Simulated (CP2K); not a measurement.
Functionals side by side, with their cost (level): Na₂PdF₄ (P2_1/c, 14 atoms in the cell)

Cell: a = 3.4144 Å, b = 5.6393 Å, c = 10.0344 Å, α = 90.00°, β = 93.89°, γ = 90.00°.

Program: CP2K, GTH-PBE potentials (GTH_POTENTIALS); each row names its functional.

Base settings: CUTOFF = 950 Ry; REL_CUTOFF = 50 Ry; KPOINTS/SCHEME = MACDONALD 5 3 2 0.1 0.1666666667 0; XC_FUNCTIONAL = PBE:PBESOL; Na/BASIS_SET = DZVP-MOLOPT-SR-GTH; Na/POTENTIAL = GTH-PBE-q9; Pd/BASIS_SET = DZVP-MOLOPT-SR-GTH; Pd/POTENTIAL = GTH-PBE-q18; F/BASIS_SET = DZVP-MOLOPT-SR-GTH; F/POTENTIAL = GTH-PBE-q7.

Differences are taken from r2SCAN, a reference of convenience: it is no measurement, and no ranking of the functionals follows.

Core times come from one kind of shared machine and are given to one figure; runs under 30 s give none.

The starting cell comes from a database of computed structures (which also holds hypothetical and non-ambient phases and stackings), without a prior relaxation at this level. Its lattice was rescaled by a random factor within 2.5 % of one. Values carry the incompleteness of an atom-centred basis. The potentials were made for another functional than the one used.

```tsv
level	gap on the mesh less reference (eV)	pressure less reference (GPa)	largest difference in the force on any atom (eV/Å)	core time / reference (rough)
LDA (Pade form)	-0.464	-5.18	0.433	0.3
BLYP	-0.289	4.83	4.514	0.4
Wu-Cohen GGA	-0.376	0.71	0.441	0.5
PBEsol	-0.398	0.28	0.346	0.4
r2SCAN	0.000	0.00	0.000	1
```

Left out of this page: 3 runs of the series held back from this collection; 2 runs of the series unsound by tests on forces, stress, charge or solver warnings.
